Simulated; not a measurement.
Reaction (SMILES): c1cn[nH]c1 + 7 [H][H] (H2) -> 3 C (CH4) + 2 N (NH3)
Geometries: B3LYP-D3(BJ)/def2-TZVP minima from the program.

Property: energy of full hydrogenation (electronic energy difference), in kJ/mol. Cores are frozen in the correlated levels unless marked. Spin-orbit coupling is left out. No relativistic terms. CBS marks a two-point X^-3 extrapolation of the correlation energy; Hartree-Fock from the larger set.

| level | program | energy of full hydrogenation (kJ/mol) |
|---|---|---|
| SVWN5/def2-TZVPD | unnamed code | … |
| B2GP-PLYP-D3(BJ)/def2-TZVPD | unnamed code + dftd3 | -614.9 |
| B2GP-PLYP-D4/def2-TZVPD | unnamed code + dftd4 | -615.9 |
| CCSD/cc-pVDZ | unnamed code | -628.3 |
| CCSD(T)/CBS(cc-pVTZ,cc-pVQZ) | unnamed code | … |

Complete the blanks.


- SVWN5/def2-TZVPD, energy of full hydrogenation (kJ/mol): -633.6
- CCSD(T)/CBS(cc-pVTZ,cc-pVQZ), energy of full hydrogenation (kJ/mol): -631.6
